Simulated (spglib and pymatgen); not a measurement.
Space group P-3m1 (No. 164); a = 4.4055 Å, b = 4.4055 Å, c = 11.9207 Å, α = 90.00°, β = 90.00°, γ = 120.00°

```tsv
atom	site	symmetry	x	y	z
La	2c	3m.	0.0000	0.0000	0.1720
Ge	2d	3m.	0.6667	0.3333	0.0092
I	2d	3m.	0.3333	0.6667	0.3496
```

**Question.** Decompose the zone-centre vibrations into irreducible representations and say which are IR or Raman active.

**Answer.** Point group -3m, 6 atoms in the primitive cell, 18 modes. Γ = 3A1g + 3Eg + 3A2u + 3Eu. Acoustic: A2u + Eu. IR active: 2A2u + 2Eu. Raman active: 3A1g + 3Eg. Silent: none. (Labels as in phonopy's character tables, standard setting.)

The structure is the DFT-relaxed one (GGA, GGA+U or r2SCAN) of Materials Project entry mp-568574. Worked out with spglib and pymatgen to 0.01 Å.
